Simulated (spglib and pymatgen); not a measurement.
```
Zr5Si3N
1.0
    7.92067     0.00000     0.00000
   -3.96033     6.85950     0.00000
    0.00000     0.00000     5.61369
Zr Si N
10 6 2
Cartesian
 -3.03516   5.25705   1.40342
 -0.92517   1.60245   4.21027
  1.85035   0.00000   4.21027
  6.07032   0.00000   1.40342
  0.92517   1.60245   1.40342
  3.03516   5.25705   4.21027
  3.96033   2.28650   0.00000
  0.00000   4.57300   0.00000
  0.00000   4.57300   2.80685
  3.96033   2.28650   2.80685
 -1.60536   2.78057   1.40342
 -2.35497   4.07893   4.21027
  4.70995   0.00000   4.21027
  3.21072   0.00000   1.40342
  2.35497   4.07893   1.40342
  1.60536   2.78057   4.21027
  0.00000   0.00000   0.00000
  0.00000   0.00000   2.80685
```

Question: What is the symmetry of this crystal? Give space group, standard cell and sites.

Answer: Hexagonal, point group 6/mmm, Pearson symbol hP18; the primitive cell holds 18 atoms. Sites, in one of the equivalent choices of origin:

Space group P6₃/mcm (No. 193); a = b = 7.921 Å, c = 5.614 Å, α = β = 90.00°, γ = 120.00°

| atom | site | symmetry | x | y | z |
|---|---|---|---|---|---|
| Zr | 6g | m2m | 0.2336 | 0.2336 | 0.2500 |
| Zr | 4d | 3.2 | 0.3333 | 0.6667 | 0.0000 |
| Si | 6g | m2m | 0.5946 | 0.5946 | 0.2500 |
| N | 2b | -3.m | 0.0000 | 0.0000 | 0.0000 |

Structure: Materials Project mp-1207408, relaxed with DFT. (spglib and pymatgen; tolerance 0.01 Å.)
